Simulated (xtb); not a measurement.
pentachlorodisilane (HCl5Si2), singlet, geometry from GFN2-xTB; GFN2-xTB run with xtb.

xtb was given this input:
```
$ xtb mol.xyz --gfn 2 --acc 0.0001 --json

# file mol.xyz
8

Cl     1.89046147    -1.95679434     0.61530951
Si     1.41286310    -0.23583106    -0.30689028
Cl     2.41863119     1.27150779     0.56293635
Si    -0.88879953     0.14194200    -0.21109408
Cl    -1.62786709     0.25563369     1.66827887
Cl    -1.34886418     1.87407233    -1.15443683
Cl    -1.87448790    -1.34741894    -1.16619750
H      1.87926045    -0.33456197    -1.68835575
```

It wrote (shortened):

```
   ID    Z sym.   atoms
    1   17 Cl     1, 3, 5-7
    2   14 Si     2, 4
    3    1 H      8

           -------------------------------------------------
          |                Calculation Setup                |
           -------------------------------------------------

           -------------------------------------------------
          |                 G F N 2 - x T B                 |
           -------------------------------------------------

          ...................................................
          :                      SETUP                      :
          :.................................................:
          :  # basis functions                  71          :
          :  # atomic orbitals                  64          :
          :  # shells                           22          :
          :  # electrons                        44          :
          :  max. iterations                   250          :
          :  Hamiltonian                  GFN2-xTB          :
          :  restarted?                      false          :
          :  GBSA solvation                  false          :
          :  PC potential                    false          :
          :  electronic temp.          300.0000000     K    :
          :  accuracy                    0.0001000          :
          :  -> integral cutoff          0.6500000E+02      :
          :  -> integral neglect         0.1000000E-11      :
          :  -> SCF convergence          0.1000000E-09 Eh   :
          :  -> wf. convergence          0.1000000E-07 e    :
          :  Broyden damping             0.4000000          :
          :  net charge                          0          :
          :  unpaired electrons                  0          :
          ...................................................

 iter      E             dE          RMSdq      gap      omega  full diag
   1    -26.8282579 -0.268283E+02  0.773E+00    5.13       0.0  T
   2    -26.9466802 -0.118422E+00  0.499E+00    4.28       1.0  T
   3    -26.9786202 -0.319400E-01  0.253E+00    4.65       1.0  T
   4    -26.9692915  0.932868E-02  0.197E+00    4.50       1.0  T
   5    -26.9795650 -0.102735E-01  0.131E+00    4.55       1.0  T
   6    -26.9823174 -0.275235E-02  0.708E-01    4.67       1.0  T
   7    -26.9843264 -0.200906E-02  0.135E-01    4.61       1.0  T
   8    -26.9843393 -0.128715E-04  0.830E-02    4.61       1.0  T
   9    -26.9843486 -0.931536E-05  0.477E-02    4.61       1.0  T
[...]
         :: total energy             -26.934855551525 Eh    ::
[...]

     #   Z          covCN         q      C6AA      α(0)
     1  17 Cl       0.810    -0.185   104.852    15.664
     2  14 Si       3.463     0.465   103.162    19.750
     3  17 Cl       0.810    -0.185   104.854    15.665
     4  14 Si       3.347     0.495   112.914    21.228
     5  17 Cl       0.816    -0.172   104.446    15.634
     6  17 Cl       0.816    -0.195   105.203    15.691
     7  17 Cl       0.816    -0.196   105.216    15.692
     8   1 H        0.919    -0.027     3.581     2.960

 Mol. C6AA /au·bohr⁶  :       5392.151979
 Mol. C8AA /au·bohr⁸  :     259696.908640
 Mol. α(0) /au        :        122.283216

Wiberg/Mayer (AO) data.
largest (>0.10) Wiberg bond orders for each atom

 ---------------------------------------------------------------------------
     #   Z sym  total        # sym  WBO       # sym  WBO       # sym  WBO
 ---------------------------------------------------------------------------
     1  17 Cl   1.299 --     2 Si   1.188
     2  14 Si   4.070 --     1 Cl   1.188     3 Cl   1.188     8 H    0.877
                             4 Si   0.712
     3  17 Cl   1.299 --     2 Si   1.188
     4  14 Si   4.226 --     5 Cl   1.158     6 Cl   1.134     7 Cl   1.134
                             2 Si   0.712
     5  17 Cl   1.309 --     4 Si   1.158
     6  17 Cl   1.272 --     4 Si   1.134
     7  17 Cl   1.271 --     4 Si   1.134
     8   1 H    0.999 --     2 Si   0.877
 ---------------------------------------------------------------------------

Topologies differ in total number of bonds
Writing topology from bond orders to xtbtopo.mol

molecular dipole:
                 x           y           z       tot (Debye)
 q only:        0.530      -0.095      -0.476
   full:        0.229      -0.042      -0.322       1.009
molecular quadrupole (traceless):
                xx          xy          yy          xz          yz          zz
 q only:       -1.540      -0.076      -1.589      -4.040       0.725       3.129
  q+dip:        0.038      -0.540      -2.808      -3.816       0.695       2.770
   full:        0.551      -0.568      -2.519      -3.232       0.585       1.968

           -------------------------------------------------
          | TOTAL ENERGY              -26.934855551525 Eh   |
          | GRADIENT NORM               0.000012280931 Eh/α |
          | HOMO-LUMO GAP               4.611641326052 eV   |
           -------------------------------------------------

normal termination of xtb
```
